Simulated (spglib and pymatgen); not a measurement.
Simulated powder pattern, Co Kα, λ = 1.79026 Å (kinematic, ideal powder, no thermal factors, no anomalous dispersion; the 14 strongest lines at most, above 1 %, up to 2θ = 90°):

```tsv
2θ (°)	I/Imax (%)
31.89	60
36.99	8.0
40.45	21
41.55	9.7
45.73	31
48.67	100
53.31	73
56.83	17
68.99	17
69.76	6.6
75.06	17
80.96	17
84.59	26
86.76	15
```

Question: Which structure gives this pattern?
A. Hf6Co16Si7, Fm-3m (No. 225), a = b = c = 11.2869 Å, α = β = γ = 90.00°
B. Hf4Co4Si7, I4/mmm (No. 139), a = b = 12.7720 Å, c = 4.9990 Å, α = β = γ = 90.00°
C. Hf9SiMo4, P6₃/mmc (No. 194), a = b = 8.6482 Å, c = 8.7230 Å, α = β = 90.00°, γ = 120.00°
D. Hf2Cr4Si5, Ibam (No. 72), a = 7.5143 Å, b = 15.9497 Å, c = 4.8871 Å, α = β = γ = 90.00°

Answer: A, Hf6Co16Si7, Fm-3m (No. 225), a = b = c = 11.2869 Å, α = β = γ = 90.00°

Other candidates: Hf4Co4Si7, DFT-relaxed, Materials Project mp-976184; Hf2Cr4Si5, DFT-relaxed, Materials Project mp-1212482; Hf9SiMo4, DFT-relaxed, Materials Project mp-1194003.

Coordinates from mp-672689 of the Materials Project (computed, not measured). Worked out with spglib and pymatgen to 0.01 Å.
